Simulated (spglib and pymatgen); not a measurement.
Simulated powder pattern, Cu Kα, λ = 1.54184 Å (kinematic, ideal powder, no thermal factors, no anomalous dispersion; the 14 strongest lines at most, above 1 %, up to 2θ = 90°):

| 2θ (°) | I/Imax (%) |
|---|---|
| 29.53 | 44 |
| 35.38 | 39 |
| 37.22 | 28 |
| 41.08 | 79 |
| 41.67 | 100 |
| 42.71 | 22 |
| 43.41 | 36 |
| 46.73 | 19 |
| 59.95 | 24 |
| 60.75 | 14 |
| 61.30 | 21 |
| 74.85 | 16 |
| 78.47 | 17 |
| 89.13 | 14 |

### Question
Which structure gives this pattern?
A. Sm2Cr2Fe15, R-3m, hexagonal axes (No. 166), a = b = 8.4227 Å, c = 12.4862 Å, α = β = 90.00°, γ = 120.00°
B. Sm2Fe17B3, R-3m, hexagonal axes (No. 166), a = b = 8.7889 Å, c = 12.5071 Å, α = β = 90.00°, γ = 120.00°
C. Sm(FeP3)4, Im-3 (No. 204), a = b = c = 7.7957 Å, α = β = γ = 90.00°
D. Sm(BRh)4, P4₂/nmc, origin choice 1 (No. 137), a = b = 5.3310 Å, c = 7.4712 Å, α = β = γ = 90.00°

### Answer
B, Sm2Fe17B3, R-3m, hexagonal axes (No. 166), a = b = 8.7889 Å, c = 12.5071 Å, α = β = 90.00°, γ = 120.00°

Other candidates: Sm(FeP3)4, DFT-relaxed, Materials Project mp-1105927; Sm(BRh)4, DFT-relaxed, Materials Project mp-978569; Sm2Cr2Fe15, DFT-relaxed, Materials Project mp-3890.

Coordinates from mp-1190200 of the Materials Project (computed, not measured). Analysis: spglib and pymatgen, 0.01 Å.
